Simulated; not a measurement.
Input file for the program: R-B2PLYP/def2-TZVPP on C3H6O2 (SMILES C1COCO1).

Input for the program:
```yaml
crystal:
  periodic: [false, false, false]
  atoms:
    - {symbol: C, position_ang: [-0.83882347, -0.71882438, -0.13051356]}
    - {symbol: C, position_ang: [-0.69565161, 0.79258763, 0.06014657]}
    - {symbol: O, position_ang: [0.56613372, 0.90934426, 0.70888545]}
    - {symbol: C, position_ang: [1.35903460, -0.08287373, 0.10849703]}
    - {symbol: O, position_ang: [0.51215718, -1.18880177, -0.16070674]}
    - {symbol: H, position_ang: [-1.34282231, -0.98079270, -1.06274017]}
    - {symbol: H, position_ang: [-1.36132092, -1.18844600, 0.70654671]}
    - {symbol: H, position_ang: [-1.45584783, 1.23279169, 0.70184790]}
    - {symbol: H, position_ang: [-0.68056647, 1.31769269, -0.90278163]}
    - {symbol: H, position_ang: [2.14459009, -0.37685299, 0.80496902]}
    - {symbol: H, position_ang: [1.79311702, 0.28417530, -0.83415059]}
basis:
  gaussian:
    orbitals: def2-TZVPP
hamiltonian:
  xc: {name: B2PLYP}
magnetization: {spin_polarized: false}
correlation: {electrons: outside_noble_gas}
scf: {lower_state_search: off}
```

Program output:

```
WARN dft: RAYON_NUM_THREADS=2 ignored (pool sized by the plan → 2); use --threads N
Functional definition: B2PLYP
these checks for a lower state are left out or cut short: stability, starts, cluster_reference, orbital_swaps, neighbouring_geometries, increment
integrals: 0.56 GiB planned
1455 factors; integrals over basis functions are off by at most 9.1e-4 eV
mean field: 1.33 GiB planned
mean field evaluation 1: about -7287.2020 eV, gradient 4.2e1 eV
mean field evaluation 2: about -7287.3878 eV, gradient 4.2e1 eV
mean field evaluation 4: about -7290.8016 eV, gradient 5.1e0 eV
mean field evaluation 8: about -7290.8496 eV, gradient 5.0e-1 eV
mean field evaluation 16: about -7290.8500 eV, gradient 7.9e-5 eV
mean field -7290.84998698 eV, -267.9337951059 hartree, gradient 5.9e-6 eV, S^2 0.000000; 0 other end points of the search recorded, 0 dependent functions left out
5 core orbitals not correlated
reference -7290.85015338 eV, -267.9338012211 hartree; 15, 15 occupied and 219, 219 virtual orbitals, 1455 factors
second order -31.83822368 eV of doubles, -0.00000000 eV of singles
Total energy: -7299.44647378 eV, -268.2497101687 hartree
Checks for a lower state left out: stability, starts, cluster_reference, orbital_swaps, neighbouring_geometries, increment
```

Self-consistency was reached.

Cost: around 9 core-seconds (rough).
